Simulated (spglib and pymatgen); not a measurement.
**CuSn in P6₃/mmc**

Space group P6₃/mmc (No. 194); a = b = 4.1375 Å, c = 5.0227 Å, α = β = 90.00°, γ = 120.00°

```
atom  site  symmetry       x       y       z
----  ----  --------  ------  ------  ------
Cu      2a      -3m.  0.0000  0.0000  0.0000
Sn      2c      -6m2  0.3333  0.6667  0.2500
```

All Cu atoms are moved by 0.15 Å along [100], the rest is kept.

Problem. Which space group has the crystal after this change?

Solution. Orthorhombic, point group mm2 (order 4, from 24), Pearson symbol oS8. (No energy is implied.) Sites in one of the equivalent settings:

Space group Ama2 (No. 40); a = 5.023 Å, b = 7.166 Å, c = 4.138 Å, α = β = γ = 90.00°

```
atom  site  symmetry       x       y       z
----  ----  --------  ------  ------  ------
Cu      4a       ..2  0.0000  0.0000  0.0363
Sn      4b       m..  0.2500  0.1667  0.5000
```

The structure is the DFT-relaxed one (GGA, GGA+U or r2SCAN) of Materials Project entry mp-10598. By spglib and pymatgen, symprec 0.01 Å.
